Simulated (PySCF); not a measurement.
Gas-phase reaction: SnH₂Cl₂ + SnCl₂ ⇌ 2 SnHCl + 2 Cl

Computed with PySCF (xtb for GFN2) and rigid-rotor harmonic-oscillator thermochemistry at 1 bar. † marks an energy on the PBE0/def2-TZVP geometry and frequencies; other levels use their own. MP2 and CCSD(T) freeze the core. Open shells (unrestricted): Cl (multiplicity 2, electronic degeneracy 6); the rest are closed-shell singlets. GFN2 has no spin-polarisation term. Spin-orbit splitting is ignored; it lowers the true energy and changes the entropy of Cl. B3LYP is the form with VWN-RPA correlation. Sn: scalar-relativistic def2 core potential, no spin-orbit coupling. SnH₂Cl₂, SnHCl: computed as isolated molecules; such fragments, hydroxides, amides, oligomers or adducts are transient or little studied in the gas. MP2 isn't extrapolated to the basis-set limit; its ΔH°(298 K) is 652.6 kJ in def2-SVP and 695.7 kJ in def2-TZVPP. CCSD(T) isn't extrapolated to the basis-set limit; its ΔH°(298 K) is 610.3 kJ in def2-SVP and 653.9 kJ in def2-TZVPP. The harmonic model lacks anharmonicity and excited electronic states, which grow with temperature; levels with a mode under 35 cm⁻¹ are left out. Soft modes under 120 cm⁻¹ make the harmonic entropy rough for SnH₂Cl₂, SnCl₂.

| level | ΔE electronic, kJ | ΔH°(298 K), kJ | ΔS°(298 K), J/K | ΔG°(2000 K), kJ |
|---|---|---|---|---|
| B3LYP/def2-TZVP† | 638 | 629 | 264 | 107 |
| CCSD(T)/def2-SVP† | 620 | 610 | 264 | 89 |
| CCSD(T)/def2-TZVPP† | 664 | 654 | 264 | 133 |
| GFN2-xTB | 524 | 515 | 259 | 3 |
| MP2/def2-TZVPP† | 705 | 696 | 264 | 174 |
| PBE/def2-SVP | 683 | 673 | 262 | 156 |
| r2SCAN/def2-TZVP† | 701 | 691 | 264 | 170 |
ΔH° is lowest at GFN2-xTB and highest at MP2/def2-TZVPP†. No reference value is set beside these.
